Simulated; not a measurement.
Breaking a bond: BN, triplet.

Methods: CASSCF(8,8)/cc-pVDZ; MRCISD+Q = FIC MRCISD+Q on CASSCF(8,8)/cc-pVDZ, frozen core run with an electronic-structure code; NEVPT2 = SC NEVPT2 on CASSCF(8,8)/cc-pVDZ, frozen core; NEVPT4(SD) = FIC NEVPT4(SD) on CASSCF(8,8)/cc-pVDZ, frozen core; UKS-B3LYP = unrestricted B3LYP/cc-pVDZ run with an electronic-structure code; UKS-PBE = unrestricted PBE/cc-pVDZ; FCI = full CI/cc-pVDZ, frozen core.

All curves are set to zero at 1.34 Å and compared with full CI in the same basis at 1.34, 1.40, 1.45, 1.52, 1.60 Å.

**Question.** Which method stays most parallel to full CI over these points, and which least?

**Answer.** NEVPT4(SD) has the smallest spread and UKS-B3LYP the largest. In order (kcal/mol): NEVPT4(SD) 0.10, MRCISD+Q 0.13, NEVPT2 0.44, UKS-PBE 2.88, CASSCF(8,8) 2.91, UKS-B3LYP 5.94.

Errors against full CI at some of the points (kcal/mol):

```tsv
method	1.60 Å
NEVPT4(SD)	0.1
MRCISD+Q	0.1
NEVPT2	0.4
UKS-PBE	2.9
CASSCF(8,8)	2.9
UKS-B3LYP	5.9
```

The scan ran from 1.06 to 5.26 Å; beyond the distances shown full CI changes its symmetry label.
